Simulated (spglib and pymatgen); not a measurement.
## NbVF6: one structure

An unreduced description of a crystal follows.

```cif
data_F6NbV
_chemical_formula_sum 'F6 Nb1 V1'
_space_group_name_H-M_alt 'P 1'
_space_group_IT_number 1
_cell_length_a 5.65883
_cell_length_b 7.70362
_cell_length_c 5.22719
_cell_angle_alpha 47.271
_cell_angle_beta 62.493
_cell_angle_gamma 96.188
loop_
_space_group_symop_operation_xyz
  'x, y, z'
loop_
_atom_site_label
_atom_site_type_symbol
_atom_site_fract_x
_atom_site_fract_y
_atom_site_fract_z
_atom_site_occupancy
F1 F 0.51503 0.96639 0.34563 1
F2 F 0.13450 0.58587 0.49169 1
F3 F 0.90003 0.35140 0.34115 1
F4 F 0.90234 0.84801 0.96063 1
F5 F 0.13681 0.08248 0.11116 1
F6 F 0.52181 0.46748 0.10668 1
Nb1 Nb 0.01842 0.21694 0.72616 1
V1 V 0.01842 0.71694 0.72616 1
```

Determine the space group and list the independent atoms.

Trigonal, point group -3, Pearson symbol hR8; the primitive cell holds 8 atoms. Sites, in one of the equivalent choices of origin:

Space group R-3, hexagonal axes (No. 148); a = 5.2272 Å, b = 5.2272 Å, c = 14.3607 Å, α = 90.00°, β = 90.00°, γ = 120.00°

| atom | site | symmetry | x | y | z |
|---|---|---|---|---|---|
| Nb | 3b | -3. | 0.0000 | 0.0000 | 0.5000 |
| V | 3a | -3. | 0.0000 | 0.0000 | 0.0000 |
| F | 18f | 1 | 0.3835 | 0.0015 | 0.2509 |

Structure: Materials Project mp-557023, relaxed with DFT. By spglib and pymatgen, symprec 0.01 Å.
